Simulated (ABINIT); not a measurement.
ABINIT 10.0.3, DFT, PBE, plane waves, JTH v2.0 PBE PAW: GeTePt (from the phase in space group 198, mp-1224373) (Ge4Te4Pt4), 12 atoms. Basis and mesh were picked for this test and aren't claimed converged.

```yaml
cell: 6.29, 6.29, 6.29 Å; 90, 90, 90°
task: scf
ecut: 15 Ha
pawecutdg: 30 Ha
nband: 64
k mesh (ngkpt): 2×2×2
shiftk: 0×0×0
nstep: 100
tolvrs: 1e-09
occopt: 7
tsmear: 0.002 Ha
prtwf: 0
prtden: 0
paral_kgb: 1
ranks over k-points and spins (np_spkpt): 2
ranks over bands (npband): 1
ranks over FFT planes (npfft): 1
bands a rank in one block (bandpp): 64
wfoptalg: 114
nline: 4 (default)
kptopt: 1 (default)
k-points after symmetry: 4
bands: 64
symmetry_operations: 12
```

Settings of this run: diemac = 12, dielng = 1.07748, iprcel = 0, iscf = 12; 2 ranks.

| iteration | deltaE (Ha) | residm | nres2 |
|---|---|---|---|
| 1 | -5.239E+02 | 4.052E-04 | 1.732E+01 |
| 2 | -2.158E-02 | 3.499E-05 | 8.949E+00 |
| 3 | -3.129E-02 | 8.711E-05 | 1.548E+01 |
| 4 | -4.491E-02 | 1.391E-04 | 1.902E+01 |
| 5 | -4.886E-02 | 2.418E-04 | 2.456E+01 |
| 6 | -6.028E-02 | 1.268E-04 | 3.197E+01 |
| 7 | -7.906E-02 | 3.391E-04 | 4.022E+01 |
| 8 | -9.752E-02 | 1.514E-04 | 5.037E+01 |
| 9 | -8.597E-02 | 6.909E-04 | 6.086E+01 |
| 10 | -1.372E-01 | 2.222E-04 | 7.174E+01 |
| 11 | -5.322E-02 | 1.050E-03 | 8.204E+01 |
| 12 | -1.655E-01 | 3.187E-04 | 9.160E+01 |
| 13 | 5.204E-03 | 1.220E-03 | 9.983E+01 |
| 14 | -1.808E-01 | 3.834E-04 | 1.069E+02 |
| … | … | … | … |
| 51 | 1.843E-01 | 1.381E-03 | 1.293E+02 |
| 52 | -1.856E-01 | 5.141E-04 | 1.291E+02 |
| 53 | 1.881E-01 | 1.414E-03 | 1.290E+02 |
| 54 | -1.872E-01 | 5.016E-04 | 1.293E+02 |
| 55 | 1.827E-01 | 1.383E-03 | 1.295E+02 |
| 56 | -1.864E-01 | 4.998E-04 | 1.294E+02 |
| 57 | 1.885E-01 | 1.426E-03 | 1.293E+02 |
| 58 | -1.873E-01 | 5.240E-04 | 1.295E+02 |
| … | … | … | … |
| 93 | 1.866E-01 | 1.377E-03 | 1.289E+02 |
| 94 | -1.865E-01 | 5.052E-04 | 1.291E+02 |
| 95 | 1.846E-01 | 1.428E-03 | 1.291E+02 |
| 96 | -1.854E-01 | 4.903E-04 | 1.290E+02 |
| 97 | 1.868E-01 | 1.420E-03 | 1.289E+02 |
| 98 | -1.851E-01 | 5.128E-04 | 1.289E+02 |
| 99 | 1.857E-01 | 1.417E-03 | 1.289E+02 |
| 100 | -1.850E-01 | 4.819E-04 | 1.288E+02 |

It was not converged within nstep = 100 iterations.

### Question
Which change of settings makes this cycle converge?

### Answer
This is not unique; one that fits is iscf = 14 (15 SCF iterations), all else kept. With more settings changed, the fewest of all runs of this system: diemix = 0.7 (default), iscf = 17 (default), npulayit = 7 (default) (11). Counts are of single runs.
